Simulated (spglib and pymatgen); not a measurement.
**YbAlNi structure problem**

```yaml
crystal:
  lattice:
    - [6.74286, 0.00000, 0.00000]
    - [-3.37143, 5.83949, 0.00000]
    - [0.00000, 0.00000, 4.12099]
  atoms:
    - { symbol: Yb, position: [0.41814, 0.00000, 0.50000] }
    - { symbol: Yb, position: [0.58186, 0.58186, 0.50000] }
    - { symbol: Yb, position: [0.00000, 0.41814, 0.50000] }
    - { symbol: Al, position: [0.76495, 0.00000, 0.00000] }
    - { symbol: Al, position: [0.23505, 0.23505, 0.00000] }
    - { symbol: Al, position: [0.00000, 0.76495, 0.00000] }
    - { symbol: Ni, position: [0.33333, 0.66667, 0.00000] }
    - { symbol: Ni, position: [0.66667, 0.33333, 0.00000] }
    - { symbol: Ni, position: [0.00000, 0.00000, 0.50000] }
```

Write the same structure as an XYZ file.


```xyz
9
Lattice="6.7429 0.0000 0.0000 -3.3714 5.8395 0.0000 0.0000 0.0000 4.1210" Properties=species:S:1:pos:R:3 pbc="T T T"
Yb     2.8195     0.0000     2.0605
Yb     1.9617     3.3978     2.0605
Yb    -1.4097     2.4417     2.0605
Al     5.1580     0.0000     0.0000
Al     0.7925     1.3726     0.0000
Al    -2.5790     4.4669     0.0000
Ni     0.0000     3.8930     0.0000
Ni     3.3714     1.9465     0.0000
Ni     0.0000     0.0000     2.0605
```

Structure: Materials Project mp-1078733, relaxed with DFT. Worked out with spglib and pymatgen to 0.01 Å.
